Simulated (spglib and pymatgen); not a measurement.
Na4Sr2TiP4: monoclinic, a = 9.3511 Å, b = 16.2982 Å, c = 7.4396 Å, α = 90.00°, β = 90.54°, γ = 90.00°.

Task: Give the spacings of the planes (-1 -2 3) and (-2 2 1) and the angle between them.

Result: d(-1 -2 3) = 2.304 Å, d(-2 2 1) = 3.573 Å, angle between normals 59.8°; both lie in the zone [-8 -5 -6].

Task: Give the spacings of the planes (032) and (3 -2 2) and the angle between them.

Result: d(032) = 3.069 Å, d(3 -2 2) = 2.283 Å, angle between normals 69.3°; both lie in the zone [10 6 -9].

Task: Compute d for (103) and (312) and their interplanar angle.

Result: d(103) = 2.391 Å, d(312) = 2.353 Å, angle between normals 35.8°; both lie in the zone [-3 7 1].

Structure: Materials Project mp-1221155, relaxed with DFT. By spglib and pymatgen, symprec 0.01 Å.
